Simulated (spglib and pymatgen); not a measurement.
Space group R-3m, hexagonal axes (No. 166); a = b = 2.881 Å, c = 15.440 Å, α = β = 90.00°, γ = 120.00°

```
atom  site  symmetry       x       y       z
----  ----  --------  ------  ------  ------
Na      3a       -3m  0.0000  0.0000  0.0000
Co      3b       -3m  0.0000  0.0000  0.5000
O       6c        3m  0.0000  0.0000  0.2306
```

In the conventional cell, repeated periodically, the Co atom at (0.0000, 0.0000, 0.5000) of the first cell is replaced by Sc; no atom relaxes.

Q: What space group results, and how do the sites split?

A: Trigonal, point group -3m (order 12, from 12), Pearson symbol hP12. (No energy is implied.) Sites in one of the equivalent settings:

Space group P-3m1 (No. 164); a = b = 2.881 Å, c = 15.440 Å, α = β = 90.00°, γ = 120.00°

```json
[
 {"atom": "Na", "site": "1a", "symmetry": "-3m.", "x": "0.0000", "y": "0.0000", "z": "0.0000"},
 {"atom": "Co", "site": "2d", "symmetry": "3m.", "x": "0.3333", "y": "0.6667", "z": "0.1667"},
 {"atom": "O", "site": "2d", "symmetry": "3m.", "x": "0.6667", "y": "0.3333", "z": "0.1027"},
 {"atom": "O", "site": "2c", "symmetry": "3m.", "x": "0.0000", "y": "0.0000", "z": "0.2306"},
 {"atom": "Na", "site": "2d", "symmetry": "3m.", "x": "0.6667", "y": "0.3333", "z": "0.3333"},
 {"atom": "Sc", "site": "1b", "symmetry": "-3m.", "x": "0.0000", "y": "0.0000", "z": "0.5000"},
 {"atom": "O", "site": "2d", "symmetry": "3m.", "x": "0.3333", "y": "0.6667", "z": "0.4361"}
]
```

The structure is the DFT-relaxed one (GGA, GGA+U or r2SCAN) of Materials Project entry mp-18921. By spglib and pymatgen, symprec 0.01 Å.
